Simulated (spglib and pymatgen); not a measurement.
This cell was written in a non-standard basis with a shifted origin.

```xyz
6
Lattice="2.5288 7.3748 2.2188 0.8205 -2.5689 3.3840 1.8229 -7.2351 -3.1679" Properties=species:S:1:pos:R:3 pbc="T T T"
Al     2.2558    -2.5145    -0.7480
Ge     2.2829    -6.8215    -1.2577
Ge     2.5403    -4.7906     0.2217
Ge     2.5094    -0.5138     0.7093
La     3.1506     4.5441     4.3936
La     3.1693     0.1710     3.8358
```

Find the space group, the conventional cell and the occupied Wyckoff positions.

Orthorhombic, point group mm2, Pearson symbol oI12; the primitive cell holds 6 atoms. Sites, in one of the equivalent choices of origin:

Space group Imm2 (No. 44); a = 4.3271 Å, b = 4.4561 Å, c = 14.9747 Å, α = 90.00°, β = 90.00°, γ = 90.00°

```csv
atom,site,symmetry,x,y,z
La,2a,mm2,0.0000,0.0000,0.3784
La,2b,mm2,0.5000,0.0000,0.1219
Al,2b,mm2,0.0000,0.5000,0.2081
Ge,2a,mm2,0.0000,0.0000,0.9591
Ge,2a,mm2,0.0000,0.0000,0.7905
Ge,2b,mm2,0.0000,0.5000,0.0420
```

Structure: Materials Project mp-1223261, relaxed with DFT. Worked out with spglib and pymatgen to 0.01 Å.
